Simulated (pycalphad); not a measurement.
**Effect of Sn content in Zn-Sn**

CALPHAD calculation (pycalphad, COST 507 light-alloy database (1999)), 1 atm. The data set is of 1999 and partly superseded. Phase fractions are per mole of atoms.

```json
[
 {"alloy": "Zn-16.05Sn (at.%)", "liquidus (°C)": "376", "first solid": "hcp (Zn)", "solidus (°C)": "199", "phases at 37 °C": "hcp (Zn) 0.84, bct (Sn) 0.16"},
 {"alloy": "Zn-24.08Sn (at.%)", "liquidus (°C)": "369", "first solid": "hcp (Zn)", "solidus (°C)": "199", "phases at 37 °C": "hcp (Zn) 0.76, bct (Sn) 0.24"},
 {"alloy": "Zn-32.1Sn (at.%)", "liquidus (°C)": "363", "first solid": "hcp (Zn)", "solidus (°C)": "199", "phases at 37 °C": "hcp (Zn) 0.68, bct (Sn) 0.32"},
 {"alloy": "Zn-96.3Sn (at.%)", "liquidus (°C)": "…", "first solid": "…", "solidus (°C)": "199", "phases at 37 °C": "…"}
]
```

Problem. What belongs in the gaps?

Solution. 
- Zn-96.3Sn (at.%), liquidus (°C): 222
- Zn-96.3Sn (at.%), first solid: bct (Sn)
- Zn-96.3Sn (at.%), phases at 37 °C: bct (Sn) 0.96, hcp (Zn) 0.04
